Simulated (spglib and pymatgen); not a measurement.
Simulated powder pattern, Cu Kα1, λ = 1.54056 Å (kinematic, ideal powder, no thermal factors, no anomalous dispersion; the 14 strongest lines at most, above 1 %, up to 2θ = 90°):

```json
[
 {"2θ (°)": "13.98", "I/Imax (%)": "27"},
 {"2θ (°)": "26.96", "I/Imax (%)": "9.5"},
 {"2θ (°)": "28.18", "I/Imax (%)": "47"},
 {"2θ (°)": "32.65", "I/Imax (%)": "100"},
 {"2θ (°)": "42.83", "I/Imax (%)": "7.1"},
 {"2θ (°)": "46.85", "I/Imax (%)": "70"},
 {"2θ (°)": "49.13", "I/Imax (%)": "5.8"},
 {"2θ (°)": "55.57", "I/Imax (%)": "20"},
 {"2θ (°)": "58.27", "I/Imax (%)": "23"},
 {"2θ (°)": "60.25", "I/Imax (%)": "3.8"},
 {"2θ (°)": "68.42", "I/Imax (%)": "11"},
 {"2θ (°)": "75.56", "I/Imax (%)": "8.4"},
 {"2θ (°)": "77.89", "I/Imax (%)": "29"},
 {"2θ (°)": "87.03", "I/Imax (%)": "22"}
]
```

**Question.** To which candidate does the pattern belong?
(A) MnBr2, Fd-3m, origin choice 1 (No. 227), a = b = c = 10.9611 Å, α = β = γ = 90.00°
(B) TlBr, Fm-3m (No. 225), a = b = c = 6.6841 Å, α = β = γ = 90.00°
(C) MnCl2, R-3m, hexagonal axes (No. 166), a = b = 3.6897 Å, c = 18.2221 Å, α = β = 90.00°, γ = 120.00°
(D) Mn3Ge, Fm-3m (No. 225), a = b = c = 5.7649 Å, α = β = γ = 90.00°

**Answer.** A, MnBr2, Fd-3m, origin choice 1 (No. 227), a = b = c = 10.9611 Å, α = β = γ = 90.00°

Other candidates: TlBr, DFT-relaxed, Materials Project mp-568560; MnCl2, DFT-relaxed, Materials Project mp-28233; Mn3Ge, DFT-relaxed, Materials Project mp-865027.

Structure: Materials Project mp-571084, relaxed with DFT. (spglib and pymatgen; tolerance 0.01 Å.)
